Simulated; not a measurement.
Subject: the formation energy of the neutral 2 V_N in TiN (rock salt, Fm-3m). Reaction: 10 TiN (rock salt) → cell A + N2 (gas).

Cell A: a supercell of 20 sites of TiN (rock salt, Fm-3m) with two empty N sites amid 6 Ti; the closest two of these centres are 3.0 Å apart; partly filled levels (a metallic host or states in the gap) with PBE; spin state with PBE: run without spin, k-point mesh 5×6×6.
```yaml
crystal:
  lattice:
    - [7.94547, 0.00000, 0.00000]
    - [1.70260, 4.91498, 0.00000]
    - [3.40520, 0.65533, 4.90405]
  atoms:
    - { symbol: Ti, position: [0.98730, 0.99558, 0.01100] }
    - { symbol: N, position: [0.30197, 0.10044, 0.24903] }
    - { symbol: Ti, position: [0.00642, 0.99998, 0.49660] }
    - { symbol: Ti, position: [0.19926, 0.41220, 0.00520] }
    - { symbol: Ti, position: [0.18564, 0.40560, 0.50044] }
    - { symbol: N, position: [0.49803, 0.49956, 0.75097] }
    - { symbol: Ti, position: [0.40000, 0.80000, 0.00000] }
    - { symbol: N, position: [0.69620, 0.90180, 0.25291] }
    - { symbol: Ti, position: [0.40000, 0.80000, 0.50000] }
    - { symbol: N, position: [0.70055, 0.90111, 0.74917] }
    - { symbol: Ti, position: [0.60074, 0.18780, 0.99480] }
    - { symbol: N, position: [0.90101, 0.29887, 0.24814] }
    - { symbol: Ti, position: [0.61436, 0.19440, 0.49956] }
    - { symbol: N, position: [0.89899, 0.30113, 0.75186] }
    - { symbol: Ti, position: [0.81270, 0.60442, 0.98900] }
    - { symbol: N, position: [0.09945, 0.69889, 0.25083] }
    - { symbol: Ti, position: [0.79358, 0.60002, 0.50340] }
    - { symbol: N, position: [0.10380, 0.69820, 0.74709] }
```

Reference: TiN (rock salt, Fm-3m), 20 atoms in the cell, a perfect crystal on lattice vectors that match the other cells'; metallic (partly filled levels) with PBE; spin state with PBE: run without spin, k-point mesh 5×6×6 on the run's own vectors.

Reference: an isolated N2 molecule (singlet) in a box of 11 × 11 × 13 Å.

Computed with an electronic-structure code (plane waves, PAW), the program's default PAW set, cutoff 420 eV. The structures are at rest with PBE, within the held lattices. Neutral cells; Fermi-Dirac smearing of at most 0.05 eV in the solids, energies taken to zero width. A dispersion term (D3(BJ), or D4 for r2SCAN) was computed beside these levels and is taken off wherever the name lacks it. Nuclei at rest; no vibrational terms. The structures are the rest points that the relaxations reached, not proven lowest. No correction for cell size. The cell is small for its defects, so this is an ordered compound on the host's lattice rather than an isolated defect. The value holds for the reservoirs listed; other chemical potentials shift it.

Problem. Predict the value from PBE.

Solution. 5.53 eV, for 10 TiN (rock salt) → cell A + N2 (gas).

The program is a quantum-chemistry and plane-wave code.
